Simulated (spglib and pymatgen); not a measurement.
```
TmBi2IO4
1.0
    3.92136     0.00000     0.00000
    0.00000     3.92136     0.00000
    0.00000     0.00000     9.67315
Tm Bi I O
1 2 1 4
Direct
  0.00000   0.00000   0.00000
  0.50000   0.50000   0.25569
  0.50000   0.50000   0.74431
  0.00000   0.00000   0.50000
  0.00000   0.50000   0.13954
  0.00000   0.50000   0.86046
  0.50000   0.00000   0.13954
  0.50000   0.00000   0.86046
```

Task: Give the reciprocal lattice vectors (with 2π) and the volume of the Brillouin zone.

Result: rows in 1/Å:
```
1.6023  0.0000  0.0000
0.0000  1.6023  0.0000
0.0000  0.0000  0.6495
```

Zone volume 1.668 Å⁻³.

Task: Reduce the Γ-centred 10×10×4 Monkhorst–Pack mesh by symmetry and time reversal: how many points are left?

Result: 63 of 400.

Structure: Materials Project mp-552738, relaxed with DFT. Analysis: spglib and pymatgen, 0.01 Å.
